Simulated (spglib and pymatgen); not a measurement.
```
CELL_PARAMETERS angstrom
      5.80821     0.00000     0.00000
     -2.90410     5.03006     0.00000
      0.00000     0.00000     4.26530
ATOMIC_POSITIONS crystal
  La 0.00000 0.00000 0.00000
  Al 0.66667 0.33333 0.00000
  Al 0.33333 0.66667 0.00000
  Ag 0.00000 0.50000 0.50000
  Ag 0.50000 0.00000 0.50000
  Ag 0.50000 0.50000 0.50000
```

Problem. Convert this structure to an XYZ file.

Solution. 
```xyz
6
Lattice="5.8082 0.0000 0.0000 -2.9041 5.0301 0.0000 0.0000 0.0000 4.2653" Properties=species:S:1:pos:R:3 pbc="T T T"
La     0.0000     0.0000     0.0000
Al     2.9041     1.6767     0.0000
Al     0.0000     3.3534     0.0000
Ag    -1.4521     2.5150     2.1326
Ag     2.9041     0.0000     2.1326
Ag     1.4521     2.5150     2.1326
```

Coordinates from mp-16766 of the Materials Project (computed, not measured). Analysis: spglib and pymatgen, 0.01 Å.
